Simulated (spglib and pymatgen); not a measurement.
**Ga(Bi3O5)4: one structure**

The cell below is in an arbitrary setting: basis, origin, orientation and order of atoms are not standard.

```yaml
crystal:
  lattice:
    - [-1.37464, -10.12364, -0.69940]
    - [-4.02234, -4.16923, -6.71479]
    - [3.01842, 0.26593, -9.78188]
  atoms:
    - { symbol: Bi, position: [0.68383, 0.70669, 0.80985] }
    - { symbol: Bi, position: [0.88642, 0.31769, 0.69076] }
    - { symbol: Bi, position: [0.00551, 0.69051, 0.01244] }
    - { symbol: Bi, position: [0.05113, 0.97209, 0.19885] }
    - { symbol: Bi, position: [0.35663, 0.98827, 0.99626] }
    - { symbol: Bi, position: [0.51912, 0.31769, 0.33964] }
    - { symbol: Bi, position: [0.70001, 0.97209, 0.17715] }
    - { symbol: Bi, position: [0.49742, 0.36109, 0.66906] }
    - { symbol: Bi, position: [0.86472, 0.36109, 0.31794] }
    - { symbol: Bi, position: [0.02721, 0.69051, 0.64514] }
    - { symbol: Bi, position: [0.33271, 0.70669, 0.83155] }
    - { symbol: Bi, position: [0.37833, 0.98827, 0.36356] }
    - { symbol: Ga, position: [0.19192, 0.33939, 0.50435] }
    - { symbol: O, position: [0.45298, 0.31517, 0.88531] }
    - { symbol: O, position: [0.42876, 0.36361, 0.12339] }
    - { symbol: O, position: [0.97838, 0.55293, 0.50435] }
    - { symbol: O, position: [0.19192, 0.12585, 0.50435] }
    - { symbol: O, position: [0.40546, 0.12585, 0.71789] }
    - { symbol: O, position: [0.83518, 0.07709, 0.88655] }
    - { symbol: O, position: [0.19192, 0.95563, 0.88811] }
    - { symbol: O, position: [0.57568, 0.95563, 0.50435] }
    - { symbol: O, position: [0.95508, 0.31517, 0.14761] }
    - { symbol: O, position: [0.07202, 0.84149, 0.74119] }
    - { symbol: O, position: [0.31182, 0.83729, 0.24329] }
    - { symbol: O, position: [0.80816, 0.72315, 0.12059] }
    - { symbol: O, position: [0.80972, 0.84149, 0.76541] }
    - { symbol: O, position: [0.19192, 0.55293, 0.29081] }
    - { symbol: O, position: [0.19192, 0.72315, 0.50435] }
    - { symbol: O, position: [0.54866, 0.60169, 0.62425] }
    - { symbol: O, position: [0.93086, 0.36361, 0.86109] }
    - { symbol: O, position: [0.57412, 0.83729, 0.26751] }
    - { symbol: O, position: [0.57288, 0.60169, 0.12215] }
    - { symbol: O, position: [0.81096, 0.07709, 0.38445] }
```

Question: Determine the space group and list the independent atoms.

Answer: Cubic, point group 23, Pearson symbol cI66; the primitive cell holds 33 atoms. Sites, in one of the equivalent choices of origin:

Space group I23 (No. 197); a = b = c = 10.240 Å, α = β = γ = 90.00°

| atom | site | symmetry | x | y | z |
|---|---|---|---|---|---|
| Ga | 2a | 23. | 0.0000 | 0.0000 | 0.0000 |
| Bi | 24f | 1 | 0.0109 | 0.1756 | 0.3163 |
| O | 24f | 1 | 0.1311 | 0.2510 | 0.4879 |
| O | 8c | .3. | 0.3932 | 0.3932 | 0.3932 |
| O | 8c | .3. | 0.1919 | 0.1919 | 0.1919 |

The structure is the DFT-relaxed one (GGA, GGA+U or r2SCAN) of Materials Project entry mp-28632. Analysis: spglib and pymatgen, 0.01 Å.
